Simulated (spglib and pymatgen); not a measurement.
Film: NaCaH6Ir, F-43m (No. 216), a = b = c = 7.2261 Å, α = β = γ = 90.00°.

Substrate: Ge, Fd-3m, origin choice 1 (No. 227), a = b = c = 5.6749 Å, α = β = γ = 90.00°; face (111).

How well do low-index faces of NaCaH6Ir match Ge (111)? Give a small common cell within about 3 % in length and 1 % in angle.

One answer among several that fit: lattice matching after Zur and McGill, cells up to 250 Å², about 3 % in length and 1 % in angle, strain as put on the film; geometry alone, chemistry at the interface ignored.

```csv
film face,film meshes,substrate meshes,area (Å²),side 1 (Å),side 2 (Å),angle (°),strain 1 (%),strain 2 (%)
(001),none,–,–,–,–,–,–,–
(110),none,–,–,–,–,–,–,–
(111),7,12,167.3,13.90,13.90,60.0,+2.8,+2.8
(211),none,–,–,–,–,–,–,–
```

Ge: Structure: Materials Project mp-32, relaxed with DFT.

Structure: Materials Project mp-1180133, relaxed with DFT. (spglib and pymatgen; tolerance 0.01 Å.)
